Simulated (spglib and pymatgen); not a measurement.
**As3Pd4Pb in Imm2**

Space group Imm2 (No. 44); a = 3.9357 Å, b = 12.1840 Å, c = 6.2773 Å, α = β = γ = 90.00°

```csv
atom,site,symmetry,x,y,z
As,2b,mm2,0.5000,0.0000,0.1843
As,4d,m..,0.0000,0.2913,0.3317
Pd,4d,m..,0.0000,0.1236,0.0710
Pd,4d,m..,0.5000,0.1562,0.4356
Pb,2a,mm2,0.0000,0.0000,0.6432
```

All As atoms are moved by 0.15 Å along [110], the rest is kept.

Question: What space group results, and how do the sites split?

Answer: Triclinic, point group 1 (order 1, from 4), Pearson symbol aP8. (No energy is implied.) Sites in one of the equivalent settings:

Space group P1 (No. 1); a = 3.936 Å, b = 6.277 Å, c = 7.130 Å, α = 116.12°, β = 106.02°, γ = 90.00°

```
atom  site  symmetry       x       y       z
----  ----  --------  ------  ------  ------
As      1a         1  0.5000  0.1726  0.9766
As      1a         1  0.2913  0.6113  0.5591
As      1a         1  0.7087  0.0287  0.3940
Pd      1a         1  0.8764  0.9473  0.7527
Pd      1a         1  0.1236  0.1946  0.2473
Pd      1a         1  0.3438  0.2795  0.6877
Pd      1a         1  0.6562  0.5918  0.3123
Pb      1a         1  0.0000  0.6432  0.0000
```

Structure: Materials Project mp-1228991, relaxed with DFT. Worked out with spglib and pymatgen to 0.01 Å.
